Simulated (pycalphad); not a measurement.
Source of the numbers: pycalphad with the COST 507 light-alloy database (1999); pressure 1 atm. No gas phase is included, though pure Zn would boil below 1177 °C. The data set is of 1999 and partly superseded. Kinetics are ignored, which matters at the lower temperatures.

Molar enthalpy of Zn-0.34Cr (at.%) in equilibrium (SER reference):

```
T (°C)  H (kJ/mol)             phases
------  ----------  -----------------
1177         42.01             liquid
1127         40.44             liquid
1077         38.87             liquid
1027         37.30             liquid
977          35.73             liquid
927          34.16             liquid
877          32.59             liquid
827          31.02             liquid
777          29.45             liquid
727          27.88             liquid
677          26.31             liquid
627          24.74             liquid
577          23.17             liquid
527          21.61             liquid
477          19.90    liquid + CRZN13
427          17.91    liquid + CRZN17
377           9.50  hcp (Zn) + CRZN17
327           8.06  hcp (Zn) + CRZN17
277           6.65  hcp (Zn) + CRZN17
227           5.27  hcp (Zn) + CRZN17
177           3.92  hcp (Zn) + CRZN17
127           2.59  hcp (Zn) + CRZN17
77            1.29  hcp (Zn) + CRZN17
```

Cooling from 527 °C to 377 °C, across the freezing range, releases 12.1 kJ/mol, or 185 J/g. The slope is 31 J/(mol K) in the liquid and 29 J/(mol K) just below the solidus, where it includes any heat of precipitation. Liquidus 486 °C, solidus 419 °C. Changes were sought between steps of 50 K, so a narrower field can be missed.

Database names, with the compositions (at.%) that they take in these runs: CRZN13: Zn 93 Cr 7; CRZN17: Zn 94 Cr 6.
